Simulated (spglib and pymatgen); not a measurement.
Ti₃Cu₃O: a form to analyse

Space group Fd-3m, origin choice 1 (No. 227); a = 11.175 Å, b = 11.175 Å, c = 11.175 Å, α = 90.00°, β = 90.00°, γ = 90.00°

| atom | site | symmetry | x | y | z |
|---|---|---|---|---|---|
| Ti | 48f | 2.mm | 0.0000 | 0.0000 | 0.3138 |
| Cu | 32e | .3m | 0.3337 | 0.3337 | 0.3337 |
| Cu | 16c | .-3m | 0.1250 | 0.1250 | 0.1250 |
| O | 16d | .-3m | 0.6250 | 0.6250 | 0.6250 |

Primitive lattice vectors (Å):
```
0.0000  5.5873  5.5873
5.5873  0.0000  5.5873
5.5873  5.5873  0.0000
```

Q: Give the reciprocal lattice vectors (with 2π) and the volume of the Brillouin zone.

A: rows in 1/Å:
```
-0.5623   0.5623   0.5623
 0.5623  -0.5623   0.5623
 0.5623   0.5623  -0.5623
```

Zone volume 0.7110 Å⁻³.

Q: Reduce the Γ-centred 7×7×7 Monkhorst–Pack mesh by symmetry and time reversal: how many points are left?

A: 20 of 343.

Structure: Materials Project mp-21457, relaxed with DFT. (spglib and pymatgen; tolerance 0.01 Å.)
